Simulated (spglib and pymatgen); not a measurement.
```yaml
crystal:
  lattice:
    - [0.00000, 5.72596, 5.72596]
    - [5.72596, 0.00000, 5.72596]
    - [5.72596, 5.72596, 0.00000]
  atoms:
    - { symbol: Rb, position: [0.75000, 0.75000, 0.75000] }
    - { symbol: Rb, position: [0.25000, 0.25000, 0.25000] }
    - { symbol: In, position: [0.50000, 0.50000, 0.50000] }
    - { symbol: In, position: [0.00000, 0.00000, 0.00000] }
    - { symbol: Br, position: [0.76405, 0.23595, 0.23595] }
    - { symbol: Br, position: [0.23595, 0.76405, 0.76405] }
    - { symbol: Br, position: [0.23595, 0.76405, 0.23595] }
    - { symbol: Br, position: [0.76405, 0.23595, 0.76405] }
    - { symbol: Br, position: [0.23595, 0.23595, 0.76405] }
    - { symbol: Br, position: [0.76405, 0.76405, 0.23595] }
```

**Question.** Write the same structure as an XYZ file.

**Answer.** 
```xyz
10
Lattice="0.0000 5.7260 5.7260 5.7260 0.0000 5.7260 5.7260 5.7260 0.0000" Properties=species:S:1:pos:R:3 pbc="T T T"
Rb     8.5889     8.5889     8.5889
Rb     2.8630     2.8630     2.8630
In     5.7260     5.7260     5.7260
In     0.0000     0.0000     0.0000
Br     2.7021     5.7260     5.7260
Br     8.7498     5.7260     5.7260
Br     5.7260     2.7021     5.7260
Br     5.7260     8.7498     5.7260
Br     5.7260     5.7260     2.7021
Br     5.7260     5.7260     8.7498
```

Coordinates from mp-1110737 of the Materials Project (computed, not measured). Worked out with spglib and pymatgen to 0.01 Å.
